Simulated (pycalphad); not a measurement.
**Effect of Al content in Mg-Cu-Al**

Source of the numbers: pycalphad with the COST 507 light-alloy database (1999); pressure 1 atm. The data set is of 1999 and partly superseded. Phase fractions are per mole of atoms.

```tsv
alloy	liquidus (°C)	first solid	solidus (°C)	phases at 177 °C
Mg-0.27Cu-0.42Al (at.%)	645	hcp	513	hcp 0.99, LAVES_C36 0.01
Mg-0.27Cu-1.67Al (at.%)	638	hcp	527	hcp 0.99, QPHASE 0.01
Mg-0.27Cu-5.01Al (at.%)	___	hcp	___	___
Mg-0.27Cu-6.68Al (at.%)	610	hcp	467	hcp 0.89, ALMG_GAMMA 0.08, TAU 0.03
```

### Question
Complete the blanks.

### Answer

- Mg-0.27Cu-5.01Al (at.%), liquidus (°C): 620
- Mg-0.27Cu-5.01Al (at.%), solidus (°C): 487
- Mg-0.27Cu-5.01Al (at.%), phases at 177 °C: hcp 0.93, ALMG_GAMMA 0.04, TAU 0.03

Database names, with the compositions (at.%) that they take in these runs: LAVES_C36: Al 31-37 Cu 30-35 Mg 33; QPHASE: Al 44 Mg 37 Cu 19; TAU: Al 47-50 Mg 40 Cu 10-13; ALMG_GAMMA: Mg 59 Al 41.
